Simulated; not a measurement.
# A defect in a wire: armchair germanene nanoribbon (N = 4, F edges), Ga in place of one Ge, part 3 of 4

What does the defect do to the conductance?

DFT PBE, plane waves, PAW; relaxation of a wire's period (the session's first sound run).

So far, conductance of the lead as this run defines it (G₀): step 3 (bands of the perfect wire) 1.4e-7.

**4. Relaxing the junction**

This step: DFT PBE, plane waves, PAW; relaxation of a junction in a wire, ends held.

System of this step: armchair germanene nanoribbon (N = 4, F edges), Ga in place of one Ge. The cell holds 48 atoms: 31 Ge, 16 F and 1 Ga. Cell: a = 16.197 Å, b = 7.670 Å, c = 28.435 Å, α = 90.0°, β = 90.0°, γ = 90.0°. Regions: held atoms, 24 atoms (16 Ge and 8 F); free atoms, 24 atoms (15 Ge, 8 F and 1 Ga). Vacuum lies along a and b. The structure's axis is c.

24 atoms at the defect are free to relax, while 24 stay where the perfect wire has them, so that the ends still repeat as a lead. The cutoff is set under the files' recommended one to save time.

The input, input.yaml:

```yaml
crystal:
  lattice:
    - [16.197, 0.0, 0.0]
    - [0.0, 7.67, 0.0]
    - [0.0, 0.0, 28.4351737666]
  atoms:
    - { symbol: Ge, position: [0.320634885, 0.580276652, 0.003538225] }
    - { symbol: Ge, position: [0.562154011, 0.541929256, 0.000139061] }
    - { symbol: Ge, position: [0.320634885, 0.419723348, 0.079795108] }
    - { symbol: Ge, position: [0.562154011, 0.458070744, 0.083194272] }
    - { symbol: F, position: [0.771757472, 0.560204363, 0.095790453] }
    - { symbol: F, position: [0.228254245, 0.439795637, 0.11254288] }
    - { symbol: Ge, position: [0.437857706, 0.541929256, 0.125139061] }
    - { symbol: Ge, position: [0.679376832, 0.580276652, 0.128538225] }
    - { symbol: Ge, position: [0.437857706, 0.458070744, 0.208194272] }
    - { symbol: Ge, position: [0.679376832, 0.419723348, 0.204795108] }
    - { symbol: F, position: [0.228254245, 0.560204363, 0.220790453] }
    - { symbol: F, position: [0.771757472, 0.439795637, 0.23754288] }
    - { symbol: Ge, position: [0.320634885, 0.580276652, 0.253538225] }
    - { symbol: Ge, position: [0.562154011, 0.541929256, 0.250139061] }
    - { symbol: Ge, position: [0.320634885, 0.419723348, 0.329795108] }
    - { symbol: Ge, position: [0.562154011, 0.458070744, 0.333194272] }
    - { symbol: F, position: [0.771757472, 0.560204363, 0.345790453] }
    - { symbol: F, position: [0.228254245, 0.439795637, 0.36254288] }
    - { symbol: Ge, position: [0.437857706, 0.541929256, 0.375139061] }
    - { symbol: Ge, position: [0.679376832, 0.580276652, 0.378538225] }
    - { symbol: Ga, position: [0.437857706, 0.458070744, 0.458194272], spin: 0.3 }
    - { symbol: Ge, position: [0.679376832, 0.419723348, 0.454795108] }
    - { symbol: F, position: [0.228254245, 0.560204363, 0.470790453] }
    - { symbol: F, position: [0.771757472, 0.439795637, 0.48754288] }
    - { symbol: Ge, position: [0.320634885, 0.580276652, 0.503538225] }
    - { symbol: Ge, position: [0.562154011, 0.541929256, 0.500139061] }
    - { symbol: Ge, position: [0.320634885, 0.419723348, 0.579795108] }
    - { symbol: Ge, position: [0.562154011, 0.458070744, 0.583194272] }
    - { symbol: F, position: [0.771757472, 0.560204363, 0.595790453] }
    - { symbol: F, position: [0.228254245, 0.439795637, 0.61254288] }
    - { symbol: Ge, position: [0.437857706, 0.541929256, 0.625139061] }
    - { symbol: Ge, position: [0.679376832, 0.580276652, 0.628538225] }
    - { symbol: Ge, position: [0.437857706, 0.458070744, 0.708194272] }
    - { symbol: Ge, position: [0.679376832, 0.419723348, 0.704795108] }
    - { symbol: F, position: [0.228254245, 0.560204363, 0.720790453] }
    - { symbol: F, position: [0.771757472, 0.439795637, 0.73754288] }
    - { symbol: Ge, position: [0.320634885, 0.580276652, 0.753538225] }
    - { symbol: Ge, position: [0.562154011, 0.541929256, 0.750139061] }
    - { symbol: Ge, position: [0.320634885, 0.419723348, 0.829795108] }
    - { symbol: Ge, position: [0.562154011, 0.458070744, 0.833194272] }
    - { symbol: F, position: [0.771757472, 0.560204363, 0.845790453] }
    - { symbol: F, position: [0.228254245, 0.439795637, 0.86254288] }
    - { symbol: Ge, position: [0.437857706, 0.541929256, 0.875139061] }
    - { symbol: Ge, position: [0.679376832, 0.580276652, 0.878538225] }
    - { symbol: Ge, position: [0.437857706, 0.458070744, 0.958194272] }
    - { symbol: Ge, position: [0.679376832, 0.419723348, 0.954795108] }
    - { symbol: F, position: [0.228254245, 0.560204363, 0.970790453] }
    - { symbol: F, position: [0.771757472, 0.439795637, 0.98754288] }
magnetization:
  spin_polarized: true
kpoints:
  mp_grid: { grid: [1, 1, 1] }
scf:
  occupations: { method: fermi_dirac, width: 0.1 }
hamiltonian:
  xc: pbe
relax:
  constraints:
    - { sites: [0, 1, 2, 3, 4, 5, 6, 7, 8, 9, 10, 11, 36, 37, 38, 39, 40, 41, 42, 43, 44, 45, 46, 47] }
  f_tol: 0.06
  max_steps: 35
basis:
  ecutwfc: "350 eV"
```

Launch:

```sh
dft run input.yaml --threads 4 --pin off --max-ram 16384MiB --backend cpu --events-out ev --progress --plain --runs-dir out
```

Numbers of over 12 decimals in the logs are rounded to 6 here.

Log:

```text
[...]
Crystal: 48 atoms, lattice volume = 3532.530 Å³
Basis set: ecut = 350 eV, 52501 PW (Γ), exchange–correlation on 200×96×360 points (8 copies of the dense FFT grid, shifted against one another)
Bands: 336, of which v1, the nominal top of the filled ones, is band 280 counted from 1 (279 counted from 0)
Symmetry: 1 space group operations
[...]
k-points: 1
[...]
Starting moments: Σ|m| = 0.3 μB on 1 of 48 sites
[...]
SCF iter   1: F=—  HF=-149857.393851 eV  |F-HF|=—  |Δ(HF+E_count)|=         —  Δρ=1.86e-2 (↑1.86e-2 ↓1.86e-2)  dr2=5.32e1  dr2_m=1.80e-1  M=0.023 μB ∫|m|=0.037 μB  β_m=0.30  ethr=3.10e-3  ⟨swp⟩=6.0  Hψ=2442  notcnv=0  defer=12
[...]
spin=Collinear: Resta preconditioning applied to the charge; magnetization (m = ρ↑ − ρ↓) channel mixes plain (no charge-response kernel on spin).
SCF iter   2: F=—  HF=-149843.938628 eV  |F-HF|=—  |Δ(HF+E_count)|=    1.35e1  Δρ=7.92e-3 (↑7.89e-3 ↓7.92e-3)  dr2=9.01e0  dr2_m=8.96e-2  M=0.027 μB ∫|m|=0.033 μB  β_m=0.30  ethr=3.10e-3  ⟨swp⟩=3.0  Hψ=1144  notcnv=0  defer=50
[...]
SCF iter   9: F=—  HF=-149841.913855 eV  |F-HF|=—  |Δ(HF+E_count)|=   2.09e-3  Δρ=1.64e-4 (↑1.62e-4 ↓1.64e-4)  dr2=2.71e-3  dr2_m=6.85e-4  M=0.006 μB ∫|m|=0.008 μB  β_m=0.30  ethr=1.43e-6  ⟨swp⟩=1.0  Hψ=672  notcnv=0  defer=50
[...]
spin-set hold released at iteration 9 (site moments contracting): the magnetisation degrees of freedom join the quasi-Newton model from the next iteration; the mixer history was flushed
SCF iter  10: F=—  HF=-149841.913984 eV  |F-HF|=—  |Δ(HF+E_count)|=   1.30e-4  Δρ=1.22e-4 (↑1.18e-4 ↓1.22e-4)  dr2=5.33e-3  dr2_m=3.41e-4  M=0.005 μB ∫|m|=0.007 μB  β_m=0.27  ethr=4.84e-7  ⟨swp⟩=2.0  Hψ=676  notcnv=0  defer=50
[...]
SCF iter  14: F=-149841.913478 eV  HF=-149841.913502 eV  |F-HF|=2.45e-5  |Δ(HF+E_count)|=   6.13e-6  Δρ=7.05e-6 (↑6.05e-6 ↓7.05e-6)  dr2=3.09e-5  dr2_m=1.69e-7  M=0.001 μB ∫|m|=0.002 μB  ethr=6.63e-9  ⟨swp⟩=2.5  Hψ=1241  notcnv=0
WARN: the starting moments were not kept: the SCF closed with an absolute magnetisation of 2.3e-3 μB, where they sum to 0.3 μB in size (1 site). That is at most 0.1 of that sum. Measured as dr2_m measures the in/out step, that magnetisation stands 9.3e-8 eV from none, at or under the dr2_threshold of 9.0e-5 eV: it is no larger than a step whose dr2_m would equal this threshold. The system may hold no moment; this SCF [...]
SCF 1 converged in 14 iterations: F = -149841.913478 eV  dr2 = 3.09e-5
[...]
relax step   1: F+E_penalty+E_count = -149841.91347801 eV  Δ(F+E_penalty+E_count) = +0.000e0 eV  max|allowed force component| = 2.645e-1 eV/Å  Δτ_max = 0.0000 Å  (14 SCF iters, dr2 threshold 9.00e-5 eV, accepted)
[...]
Starting moments: Σ|m| = 0.3 μB on 1 of 48 sites; this step starts from the density that it was given
[...]
SCF iter  11: F=-149841.973176 eV  HF=-149841.973176 eV  |F-HF|=2.05e-7  |Δ(HF+E_count)|=   4.52e-7  Δρ=2.71e-6 (↑2.71e-6 ↓2.70e-6)  dr2=4.08e-7  dr2_m=1.44e-8  M=0.000 μB ∫|m|=0.000 μB  ethr=7.82e-10  ⟨swp⟩=3.0  Hψ=1456  notcnv=0
the starting moments were not kept: the SCF closed with an absolute magnetisation of 4.8e-4 μB, where they sum to 0.3 μB in size (1 site). That is at most 0.1 of that sum. Measured as dr2_m measures the in/out step, that magnetisation stands 4.9e-9 eV from none, at or under the dr2_threshold of 4.4e-6 eV: it is no larger than a step whose dr2_m would equal this threshold.
SCF 2 converged in 11 iterations: F = -149841.973176 eV  dr2 = 4.08e-7
relax step   2: F+E_penalty+E_count = -149841.97317610 eV  Δ(F+E_penalty+E_count) = -5.970e-2 eV  max|allowed force component| = 3.717e-1 eV/Å  Δτ_max = 0.1949 Å  (11 SCF iters, dr2 threshold 4.37e-6 eV, accepted)
SCF iter   1: F=—  HF=-149842.001444 eV  |F-HF|=—  |Δ(HF+E_count)|=         —  Δρ=9.44e-4 (↑9.33e-4 ↓9.44e-4)  dr2=4.70e-2  dr2_m=6.30e-4  M=-0.000 μB ∫|m|=0.002 μB  β_m=0.30  ethr=8.99e-5  ⟨swp⟩=4.0  Hψ=1400  notcnv=0  defer=50
[...]
SCF iter   9: F=-149841.994290 eV  HF=-149841.994291 eV  |F-HF|=7.37e-7  |Δ(HF+E_count)|=   2.50e-6  Δρ=3.71e-6 (↑3.71e-6 ↓3.69e-6)  dr2=2.37e-6  dr2_m=1.51e-8  M=-0.000 μB ∫|m|=0.000 μB  ethr=1.54e-9  ⟨swp⟩=3.0  Hψ=1460  notcnv=0
[...]
SCF 3 converged in 9 iterations: F = -149841.994290 eV  dr2 = 2.37e-6
relax step   3: F+E_penalty+E_count = -149841.99428993 eV  Δ(F+E_penalty+E_count) = -2.111e-2 eV  max|allowed force component| = 3.229e-1 eV/Å  Δτ_max = 0.0963 Å  (9 SCF iters, dr2 threshold 8.63e-6 eV, accepted)
[... from here on, the SCF cycles and remarks between the steps are left out ...]
relax step   4: F+E_penalty+E_count = -149842.02446742 eV  Δ(F+E_penalty+E_count) = -3.018e-2 eV  max|allowed force component| = 2.730e-1 eV/Å  Δτ_max = 0.2000 Å  (9 SCF iters, dr2 threshold 7.86e-5 eV, accepted)
relax step   5: F+E_penalty+E_count = -149842.04086182 eV  Δ(F+E_penalty+E_count) = -1.639e-2 eV  max|allowed force component| = 3.725e-1 eV/Å  Δτ_max = 0.1947 Å  (9 SCF iters, dr2 threshold 5.33e-5 eV, accepted)
relax step   6: F+E_penalty+E_count = -149842.05422097 eV  Δ(F+E_penalty+E_count) = -1.336e-2 eV  max|allowed force component| = 3.667e-1 eV/Å  Δτ_max = 0.1601 Å  (8 SCF iters, dr2 threshold 9.92e-5 eV, accepted)
relax step   7: F+E_penalty+E_count = -149842.07277447 eV  Δ(F+E_penalty+E_count) = -1.855e-2 eV  max|allowed force component| = 3.152e-1 eV/Å  Δτ_max = 0.1950 Å  (7 SCF iters, dr2 threshold 1.00e-4 eV, accepted)
relax step   8: F+E_penalty+E_count = -149842.09431352 eV  Δ(F+E_penalty+E_count) = -2.154e-2 eV  max|allowed force component| = 2.965e-1 eV/Å  Δτ_max = 0.1946 Å  (9 SCF iters, dr2 threshold 7.34e-5 eV, accepted)
relax step   9: F+E_penalty+E_count = -149842.10760660 eV  Δ(F+E_penalty+E_count) = -1.329e-2 eV  max|allowed force component| = 2.001e-1 eV/Å  Δτ_max = 0.1943 Å  (9 SCF iters, dr2 threshold 6.49e-5 eV, accepted)
relax step  10: F+E_penalty+E_count = -149842.13486859 eV  Δ(F+E_penalty+E_count) = -2.726e-2 eV  max|allowed force component| = 2.452e-1 eV/Å  Δτ_max = 0.1946 Å  (10 SCF iters, dr2 threshold 1.82e-5 eV, accepted)
relax step  11: F+E_penalty+E_count = -149842.14996558 eV  Δ(F+E_penalty+E_count) = -1.510e-2 eV  max|allowed force component| = 2.953e-1 eV/Å  Δτ_max = 0.1937 Å  (9 SCF iters, dr2 threshold 2.74e-5 eV, accepted)
[...]
SCF iter   1: F=—  HF=-149842.355857 eV  |F-HF|=—  |Δ(HF+E_count)|=         —  Δρ=6.34e-4 (↑6.20e-4 ↓6.34e-4)  dr2=1.81e-2  dr2_m=4.73e-4  M=0.000 μB ∫|m|=0.002 μB  β_m=0.30  ethr=3.15e-5  ⟨swp⟩=2.0  Hψ=1404  notcnv=0  defer=48
[...]
SCF iter  12: F=-149842.353695 eV  HF=-149842.353695 eV  |F-HF|=1.24e-8  |Δ(HF+E_count)|=   2.56e-8  Δρ=4.52e-7 (↑4.50e-7 ↓4.52e-7)  dr2=3.36e-8  dr2_m=3.49e-10  M=-0.000 μB ∫|m|=0.000 μB  ethr=1.39e-11  ⟨swp⟩=2.0  Hψ=1502  notcnv=0
[...]
SCF 34 converged in 12 iterations: F = -149842.353695 eV  dr2 = 3.36e-8
relax step  34: F+E_penalty+E_count = -149842.35369526 eV  Δ(F+E_penalty+E_count) = -7.454e-4 eV  max|allowed force component| = 5.330e-2 eV/Å  Δτ_max = 0.0563 Å  (12 SCF iters, accepted)
SCF converged after 12 iterations
Magnetization: -0.0000 μB (279.5000 up, 279.5000 down)
Absolute magnetization: 0.0001 μB (∫|ρ↑−ρ↓|, with the PAW one-centre terms)
[...]
Per-site moments (μB) at R_I (Å): [(1.4999206966114474e-8, 0.729752), (1.3471060710037671e-8, 1.001053), (-1.3596294113971313e-8, 0.729752), (-8.763404064932101e-8, 1.001053), (-7.545648724931018e-9, 0.729752), (-1.5996201518214517e-8, 0.729752), (-4.110171895897967e-8, 1.001053), (-1.2178091942696103e-8, 0.729752), (-2.1808146084873615e-7, 1.005481), (-1.3199890101642568e-9, 0.729752), (6.0065054389634e-8, 0.732771) [...]
Free energy (F): -149842.353695 eV
[...]
Internal energy: -149842.050294 eV  (E = F + TS)
E sigma→0 (E₀):  -149842.201995 eV
Entropy (-TS):   -0.303401 eV (-6.321 meV/atom)
Fermi energy:    -2.402300 eV
[...]
--- Forces (eV/Å), atoms counted from 1 ---
  atom   1  Ge     0.01684164     0.02572133    -0.01408424
  atom   2  Ge     0.01865285     0.01397907    -0.00180847
  atom   3  Ge     0.00947189    -0.01356810     0.02572771
  atom   4  Ge     0.00402525    -0.03153065     0.00890753
  atom   5  F      0.03482328    -0.00967212    -0.01683255
  atom   6  F     -0.00703773    -0.00042187    -0.00535157
  atom   7  Ge     0.05154162     0.02639684    -0.02336064
  atom   8  Ge    -0.03241911     0.05462982     0.00010780
  atom   9  Ge    -0.06879519    -0.05482605     0.17201531
  atom  10  Ge    -0.21365066    -0.05013177    -0.01958934
  atom  11  F      0.06956454     0.03044969     0.07442739
  atom  12  F      0.15157636     0.04390224     0.12378789
  atom  13  Ge    -0.01705205    -0.00321433    -0.00756464
  atom  14  Ge     0.00092210    -0.00336747    -0.00273723
  atom  15  Ge    -0.00002632     0.00271066     0.00187085
  atom  16  Ge    -0.00155577     0.00529706     0.00878445
  atom  17  F     -0.01140982     0.05278241    -0.00647010
  atom  18  F     -0.00138353    -0.00433473    -0.00394097
  atom  19  Ge     0.00838529    -0.00344601    -0.00637264
  atom  20  Ge     0.00997355    -0.05283960     0.00129012
  atom  21  Ga    -0.00225743     0.00130240     0.00838739
  atom  22  Ge    -0.00428376    -0.02973137     0.00025972
  atom  23  F     -0.00417253    -0.02430164    -0.00840385
  atom  24  F     -0.00050464     0.02112442    -0.00999288
  atom  25  Ge     0.01338652     0.02616880     0.00455203
  atom  26  Ge    -0.00865517    -0.00540938     0.00589702
  atom  27  Ge    -0.00819359     0.05330039    -0.01134420
  atom  28  Ge     0.01284837     0.00334580    -0.00691592
  atom  29  F     -0.02027843     0.00621207     0.01074927
  atom  30  F      0.00688345    -0.04870535     0.01079380
  atom  31  Ge    -0.00604990     0.00343547    -0.00588686
  atom  32  Ge     0.01257068    -0.01299242    -0.01584128
  atom  33  Ge    -0.00218822    -0.00663473     0.00694543
  atom  34  Ge     0.00058807     0.00261319     0.00332309
  atom  35  F     -0.00011128     0.00030298    -0.00068449
  atom  36  F     -0.00472963    -0.00038887    -0.00277625
  atom  37  Ge     0.10444726     0.02369493    -0.12103804
  atom  38  Ge    -0.11600035     0.09585137    -0.10573323
  atom  39  Ge     0.08036176    -0.04175475    -0.02067823
  atom  40  Ge     0.01373522    -0.11644786     0.01346553
  atom  41  F      0.04146978    -0.00640053    -0.05263376
  atom  42  F     -0.02154360     0.00313793    -0.00875040
  atom  43  Ge    -0.02561542     0.04286509    -0.02484769
  atom  44  Ge    -0.04884762     0.00814428     0.01070287
  atom  45  Ge    -0.01271465    -0.02145888     0.00695870
  atom  46  Ge    -0.01626638     0.00068070     0.01106865
  atom  47  F     -0.01481372    -0.00446089    -0.00920044
  atom  48  F      0.00850735    -0.00188809     0.00280070
  max |Σ_I F_I| component: 1.21e-4 eV/Å
--- Relaxed structure (34 steps of the walk, 34 accepted, 0 SCFs on fresh bases) ---
  F+E_penalty+E_count = -149842.35369526 eV   max|allowed force component| = 5.330e-2 eV/Å
  atoms:
    - { symbol: Ge, position: [0.320634885, 0.580277, 0.00353822] }
    - { symbol: Ge, position: [0.562154, 0.541929256, 0.000139061] }
    - { symbol: Ge, position: [0.320634885, 0.419723348, 0.079795] }
    - { symbol: Ge, position: [0.562154, 0.458070744, 0.083194] }
    - { symbol: F, position: [0.771757472, 0.560204, 0.095790] }
    - { symbol: F, position: [0.228254, 0.439795637, 0.112543] }
    - { symbol: Ge, position: [0.437858, 0.541929256, 0.125139] }
    - { symbol: Ge, position: [0.679376832, 0.580277, 0.128538] }
    - { symbol: Ge, position: [0.437858, 0.458070744, 0.208194] }
    - { symbol: Ge, position: [0.679376832, 0.419723348, 0.204795] }
    - { symbol: F, position: [0.228254, 0.560204, 0.220790] }
    - { symbol: F, position: [0.771757472, 0.439795637, 0.237543] }
    - { symbol: Ge, position: [0.322296, 0.601731, 0.250922] }
    - { symbol: Ge, position: [0.561970, 0.530173, 0.252604] }
    - { symbol: Ge, position: [0.324230, 0.490118, 0.334462] }
    - { symbol: Ge, position: [0.572336, 0.471748, 0.337581] }
    - { symbol: F, position: [0.742614, 0.272533, 0.372047] }
    - { symbol: F, position: [0.239052, 0.563709, 0.369039] }
    - { symbol: Ge, position: [0.450313, 0.576550, 0.376191] }
    - { symbol: Ge, position: [0.724299, 0.504442, 0.369157] }
    - { symbol: Ga, position: [0.456644, 0.596827, 0.464609] }
    - { symbol: Ge, position: [0.647613, 0.524241, 0.451887] }
    - { symbol: F, position: [0.290032, 0.328035, 0.461954] }
    - { symbol: F, position: [0.666343, 0.328121, 0.483923] }
    - { symbol: Ge, position: [0.295693, 0.549478, 0.482342] }
    - { symbol: Ge, position: [0.575499, 0.739979, 0.503303] }
    - { symbol: Ge, position: [0.375905, 0.482092, 0.559947] }
    - { symbol: Ge, position: [0.568727, 0.586596, 0.580156] }
    - { symbol: F, position: [0.780802, 0.496210, 0.596133] }
    - { symbol: F, position: [0.389657, 0.255279, 0.571489] }
    - { symbol: Ge, position: [0.446120, 0.651390, 0.626442] }
    - { symbol: Ge, position: [0.698578, 0.591341, 0.628771] }
    - { symbol: Ge, position: [0.438941, 0.487594, 0.702503] }
    - { symbol: Ge, position: [0.664753, 0.403813, 0.698567] }
    - { symbol: F, position: [0.227065, 0.559487, 0.721431] }
    - { symbol: F, position: [0.749143, 0.319816, 0.731262] }
    - { symbol: Ge, position: [0.320634885, 0.580277, 0.753538] }
    - { symbol: Ge, position: [0.562154, 0.541929256, 0.750139] }
    - { symbol: Ge, position: [0.320634885, 0.419723348, 0.829795] }
    - { symbol: Ge, position: [0.562154, 0.458070744, 0.833194] }
    - { symbol: F, position: [0.771757472, 0.560204, 0.845790] }
    - { symbol: F, position: [0.228254, 0.439795637, 0.862543] }
    - { symbol: Ge, position: [0.437858, 0.541929256, 0.875139] }
    - { symbol: Ge, position: [0.679376832, 0.580277, 0.878538] }
    - { symbol: Ge, position: [0.437858, 0.458070744, 0.958194] }
    - { symbol: Ge, position: [0.679376832, 0.419723348, 0.954795] }
    - { symbol: F, position: [0.228254, 0.560204, 0.970790] }
    - { symbol: F, position: [0.771757472, 0.439795637, 0.987543] }
```

Run time: 21 min. Hardware: 4 threads of Arm Neoverse V1, shared host; peak memory 4.6 GiB.

Relaxation path (22 of 34):

| step | energy less that of the first step (eV) | largest force component (eV/Å) |
| --- | --- | --- |
| 1 | 0.0000 | 0.2645 |
| 3 | -0.0808 | 0.3229 |
| 4 | -0.1110 | 0.2730 |
| 6 | -0.1407 | 0.3667 |
| 7 | -0.1593 | 0.3152 |
| 9 | -0.1941 | 0.2001 |
| 10 | -0.2214 | 0.2452 |
| 12 | -0.2533 | 0.3020 |
| 14 | -0.2964 | 0.1175 |
| 15 | -0.3170 | 0.1550 |
| 17 | -0.3407 | 0.3942 |
| 18 | -0.3559 | 0.3598 |
| 20 | -0.3775 | 0.2100 |
| 21 | -0.3873 | 0.1425 |
| 23 | -0.4046 | 0.2741 |
| 25 | -0.4214 | 0.2079 |
| 26 | -0.4268 | 0.1641 |
| 28 | -0.4329 | 0.1503 |
| 29 | -0.4342 | 0.1048 |
| 31 | -0.4369 | 0.0995 |
| 32 | -0.4377 | 0.0912 |
| 34 | -0.4402 | 0.0533 |

The atoms that moved most (Å):

| atom | dx | dy | dz | length |
| --- | --- | --- | --- | --- |
| F30 | 2.614 | -1.415 | -1.167 | 3.194 |
| F17 | -0.472 | -2.206 | 0.747 | 2.377 |
| F23 | 1.001 | -1.781 | -0.251 | 2.058 |
| F24 | -1.707 | -0.857 | -0.103 | 1.913 |
| Ge26 | 0.216 | 1.519 | 0.090 | 1.537 |
| Ge27 | 0.895 | 0.478 | -0.564 | 1.161 |
| Ga21 | 0.304 | 1.064 | 0.182 | 1.122 |
| F36 | -0.366 | -0.920 | -0.179 | 1.006 |

Numbers from this step:

```
energy at zero smearing : -149842.2020 eV
```

The largest force component on a free atom ends at 0.053 eV/Å, under the limit of 0.06. Ga ends nearest to Ge at 2.47 Å, Ge at 2.52 Å and Ge at 2.68 Å. 15 atoms of the wire itself, hydrogen apart, moved by over 0.45 Å, up to 3.19 Å.

(Part 3 of 4 ends here.)

[Logs are printed without paths, hosts, clocks, repeated set-up lines and the standing remarks that a program may print on its own settings, such as how far it seeks lower states.]

[Hosts, paths, dates, database ids (printed as entryN), source tags and the programs' standing remarks are cut or masked in the printed files.]
